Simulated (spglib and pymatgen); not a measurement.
MoW: a form to analyse

```xyz
2
Lattice="1.5793 -2.2343 0.0000 1.5793 2.2343 0.0000 0.0000 0.0000 4.4866" Properties=species:S:1:pos:R:3 pbc="T T T"
Mo     0.0000     0.0000     0.0000
W      1.5793     0.0000     2.2433
```

Problem. What is the symmetry of this crystal? Give space group, standard cell and sites.

Solution. Orthorhombic, point group mmm, Pearson symbol oS4; the primitive cell holds 2 atoms. Sites, in one of the equivalent choices of origin:

Space group Cmmm (No. 65); a = 3.159 Å, b = 4.469 Å, c = 4.487 Å, α = 90.00°, β = 90.00°, γ = 90.00°

| atom | site | symmetry | x | y | z |
|---|---|---|---|---|---|
| Mo | 2a | mmm | 0.0000 | 0.0000 | 0.0000 |
| W | 2c | mmm | 0.0000 | 0.5000 | 0.5000 |

Coordinates from mp-1221387 of the Materials Project (computed, not measured). (spglib and pymatgen; tolerance 0.01 Å.)
